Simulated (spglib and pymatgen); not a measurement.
# Rb$_{2}$In$_{3}$: a form to analyse

An unreduced description of a crystal follows.

```yaml
crystal:
  lattice:
    - [5.07930, 4.28924, -6.57194]
    - [6.74349, -1.37731, 0.67430]
    - [3.88741, -2.33151, -8.17553]
  atoms:
    - { symbol: In, position: [0.46105, 0.93768, 0.12298] }
    - { symbol: In, position: [0.05193, 0.93768, 0.53210] }
    - { symbol: In, position: [0.75649, 0.23312, 0.82754] }
    - { symbol: In, position: [0.75649, 0.64224, 0.82754] }
    - { symbol: In, position: [0.90353, 0.79064, 0.97458] }
    - { symbol: In, position: [0.60945, 0.08472, 0.68050] }
    - { symbol: Rb, position: [0.50649, 0.68768, 0.57754] }
    - { symbol: Rb, position: [0.14669, 0.54748, 0.21774] }
    - { symbol: Rb, position: [0.00649, 0.18768, 0.07754] }
    - { symbol: Rb, position: [0.36629, 0.32788, 0.43734] }
```

Question: Find the space group, the conventional cell and the occupied Wyckoff positions.

Answer: Tetragonal, point group 4/mmm, Pearson symbol tI20; the primitive cell holds 10 atoms. Sites, in one of the equivalent choices of origin:

Space group I4/mmm (No. 139); a = 6.916 Å, b = 6.916 Å, c = 15.934 Å, α = 90.00°, β = 90.00°, γ = 90.00°

| atom | site | symmetry | x | y | z |
|---|---|---|---|---|---|
| Rb | 4e | 4mm | 0.0000 | 0.0000 | 0.3902 |
| Rb | 4d | -4m2 | 0.0000 | 0.5000 | 0.2500 |
| In | 8i | m2m. | 0.0000 | 0.2954 | 0.0000 |
| In | 4e | 4mm | 0.0000 | 0.0000 | 0.1470 |

Structure: Materials Project mp-571505, relaxed with DFT. By spglib and pymatgen, symprec 0.01 Å.
